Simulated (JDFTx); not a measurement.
An input for a modified build of JDFTx (YHg(110), CANDLE, water, 2 M NaCl; bohr, hartree) and the course of its log:

```
lattice \
  7.0037785521 0.0000000000 0.0000000000 \
  0.0000000000 9.9048386098 0.0000000000 \
  0.0000000000 0.0000000000 45.1644543786
coords-type Lattice
ion Hg 0.0000000000 0.5000000000 -0.1646254867 0
ion Hg 0.0000000000 0.0000000000 -0.0548265150 0
ion Hg 0.0000000000 0.5000000000 0.0548265150 0
ion Hg 0.0000000000 0.0000000000 0.1646254867 0
ion Y 0.5000000000 0.0000000000 -0.1644112187 0
ion Y 0.5000000000 0.5000000000 -0.0548265150 0
ion Y 0.5000000000 0.0000000000 0.0548265150 0
ion Y 0.5000000000 0.5000000000 0.1644112187 0
ion-species pseudo/hg_pbe_v1.upf
ion-species pseudo/y_pbe_v1.4.upf
elec-cutoff 20 100
elec-ex-corr gga-PBE
coulomb-interaction Slab 001
coulomb-truncation-embed 0 0 0
kpoint-folding 6 4 1
elec-smearing Fermi 0.01
elec-n-bands 61
target-mu -0.067619
electronic-scf nIterations 100 energyDiffThreshold 1e-07
fluid LinearPCM
pcm-variant CANDLE
fluid-solvent H2O
fluid-cation Na+ 2
fluid-anion Cl- 2
fluid-minimize nIterations 400 knormThreshold 1e-12
wavefunction read f0.wfns
elec-initial-eigenvals f0.eigenvals
elec-initial-fillings read f0.fillings
fluid-initial-state f0.fluidState
dump-name f0_u0.$VAR
dump End State Ecomponents EigStats BandEigs Forces ElecDensity IonicPositions Fillings Kpoints Dtot FluidDebug BoundCharge FluidDensity
```

```
[one cycle in 5 is shown, and the last three; fluid-solver lines are left out]
	FillingsUpdate:  mu: -0.067619000  nElectrons: 99.631097
SCF: Cycle:  0   G: -313.933582274692014   dG: +6.995e+00   |Residual|: 2.431e-01   |deigs|: 7.996e-07
	FillingsUpdate:  mu: -0.067619000  nElectrons: 114.003834
SCF: Cycle:  5   G: -255.620803057559925   dG: +6.413e+01   |Residual|: 7.309e-01   |deigs|: 8.523e-02
	FillingsUpdate:  mu: -0.067619000  nElectrons: 97.954204
SCF: Cycle: 10   G: -316.911219903182314   dG: -1.405e+01   |Residual|: 2.083e-01   |deigs|: 2.458e-02
	FillingsUpdate:  mu: -0.067619000  nElectrons: 99.296462
SCF: Cycle: 15   G: -315.123503183671119   dG: -1.712e+00   |Residual|: 2.561e-01   |deigs|: 4.897e-03
	FillingsUpdate:  mu: -0.067619000  nElectrons: 104.226953
SCF: Cycle: 20   G: -301.313962334381017   dG: +1.009e+00   |Residual|: 4.168e-01   |deigs|: 1.344e-03
	FillingsUpdate:  mu: -0.067619000  nElectrons: 106.310234
SCF: Cycle: 25   G: -295.074691825633181   dG: +2.312e+00   |Residual|: 4.697e-01   |deigs|: 2.892e-03
	FillingsUpdate:  mu: -0.067619000  nElectrons: 103.848975
SCF: Cycle: 30   G: -304.259210786019707   dG: -5.088e-01   |Residual|: 3.764e-01   |deigs|: 7.021e-04
	FillingsUpdate:  mu: -0.067619000  nElectrons: 91.624649
SCF: Cycle: 35   G: -320.691012546410775   dG: -2.748e+00   |Residual|: 7.805e-02   |deigs|: 2.953e-02
	FillingsUpdate:  mu: -0.067619000  nElectrons: 122.000000
SCF: Cycle: 40   G: -49.273764407894710   dG: +1.411e+02   |Residual|: 2.143e+00   |deigs|: 2.705e+01
	FillingsUpdate:  mu: -0.067619000  nElectrons: 90.712569
SCF: Cycle: 45   G: -319.477579132392009   dG: -4.864e+00   |Residual|: 1.398e-01   |deigs|: 2.056e-02
	FillingsUpdate:  mu: -0.067619000  nElectrons: 121.999999
SCF: Cycle: 50   G: -190.713965031095171   dG: +1.263e+02   |Residual|: 1.107e+00   |deigs|: 3.152e-01
	FillingsUpdate:  mu: -0.067619000  nElectrons: 97.721482
SCF: Cycle: 55   G: -315.958371679224967   dG: +4.348e+00   |Residual|: 8.104e-01   |deigs|: 8.806e-02
	FillingsUpdate:  mu: -0.067619000  nElectrons: 122.000000
SCF: Cycle: 60   G: -132.010853463798952   dG: +5.274e+00   |Residual|: 1.541e+00   |deigs|: 1.089e-01
	FillingsUpdate:  mu: -0.067619000  nElectrons: 101.797647
SCF: Cycle: 65   G: -316.580477502157976   dG: +3.003e+00   |Residual|: 4.811e-01   |deigs|: 2.336e-02
	FillingsUpdate:  mu: -0.067619000  nElectrons: 81.130730
SCF: Cycle: 70   G: -48.731635172956643   dG: -7.016e+02   |Residual|: 2.727e+00   |deigs|: 3.467e-01
	FillingsUpdate:  mu: -0.067619000  nElectrons: 122.000000
SCF: Cycle: 75   G: -212.108698067679967   dG: +3.934e+01   |Residual|: 1.090e+00   |deigs|: 3.073e-01
	FillingsUpdate:  mu: -0.067619000  nElectrons: 121.702351
SCF: Cycle: 80   G: -239.886958513795236   dG: +8.067e+01   |Residual|: 1.210e+00   |deigs|: 1.659e-01
	FillingsUpdate:  mu: -0.067619000  nElectrons: 122.000000
SCF: Cycle: 85   G: +1343.403483616041513   dG: +7.015e+02   |Residual|: 1.193e+01   |deigs|: 3.164e+02
	FillingsUpdate:  mu: -0.067619000  nElectrons: 57.138098
SCF: Cycle: 90   G: +740.416787021138589   dG: +8.707e+02   |Residual|: 6.615e+00   |deigs|: 1.076e+02
	FillingsUpdate:  mu: -0.067619000  nElectrons: 122.000000
SCF: Cycle: 95   G: +882.248390349940792   dG: +1.116e+03   |Residual|: 8.131e+00   |deigs|: 3.467e+03
	FillingsUpdate:  mu: -0.067619000  nElectrons: 122.000000
SCF: Cycle: 97   G: +1628.243440245996453   dG: +5.978e+02   |Residual|: 1.523e+01   |deigs|: 2.794e+03
	FillingsUpdate:  mu: -0.067619000  nElectrons: 122.000000
SCF: Cycle: 98   G: +2065.623301141544289   dG: +4.374e+02   |Residual|: 1.711e+01   |deigs|: 2.898e+02
	FillingsUpdate:  mu: -0.067619000  nElectrons: 43.657560
SCF: Cycle: 99   G: +192.172932513178466   dG: -1.873e+03   |Residual|: 3.429e+00   |deigs|: 3.074e+01
SCF: None of the convergence criteria satisfied after 100 iterations.
IonicMinimize: Iter:   0  G: +192.172932513178466  |grad|_K:  0.000e+00
IonicMinimize: Converged (|grad|_K<1.000000e-04).
```

This run gave no converged result. The electronic loop ended without meeting its threshold, so the last energy, electron count and forces aren't results.
